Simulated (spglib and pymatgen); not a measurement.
Na3ScF6 structure problem

The cell below is in an arbitrary setting: basis, origin, orientation and order of atoms are not standard.

```
Na3ScF6
1.0
   10.87453     5.78125    -8.01419
    0.16159     0.00000     8.01419
    5.35647     0.00000    -8.01419
F Na Sc
12 6 2
Direct
  0.95050   0.60776   0.80435
  0.16965   0.03240   0.32343
  0.31258   0.24568   0.58019
  0.81258   0.53770   0.33895
  0.56099   0.53767   0.91264
  0.06099   0.74889   0.01286
  0.20209   0.60779   0.23066
  0.70209   0.39657   0.13044
  0.45050   0.89978   0.56311
  0.66965   0.03684   0.16743
  0.09343   0.10862   0.97587
  0.59343   0.11306   0.81987
  0.44187   0.73381   0.93150
  0.82121   0.35447   0.67282
  0.94187   0.79099   0.47048
  0.32121   0.41165   0.21180
  0.88154   0.07273   0.07165
  0.38154   0.57273   0.57165
  0.88154   0.57273   0.07165
  0.38154   0.07273   0.57165
```

Task: Find the space group, the conventional cell and the occupied Wyckoff positions.

Result: Monoclinic, point group 2/m, Pearson symbol mP20; the primitive cell holds 20 atoms. Sites, in one of the equivalent choices of origin:

Space group P2₁/c (No. 14); a = 5.518 Å, b = 5.781 Å, c = 9.639 Å, α = 90.00°, β = 123.76°, γ = 90.00°

```
atom  site  symmetry       x       y       z
----  ----  --------  ------  ------  ------
Na      4e         1  0.2786  0.4397  0.2591
Na      2d        -1  0.5000  0.0000  0.5000
Sc      2a        -1  0.0000  0.0000  0.0000
F       4e         1  0.2522  0.7119  0.0802
F       4e         1  0.3556  0.1795  0.0555
F       4e         1  0.1040  0.0690  0.2334
```

The structure is the DFT-relaxed one (GGA, GGA+U or r2SCAN) of Materials Project entry mp-4185. Analysis: spglib and pymatgen, 0.01 Å.
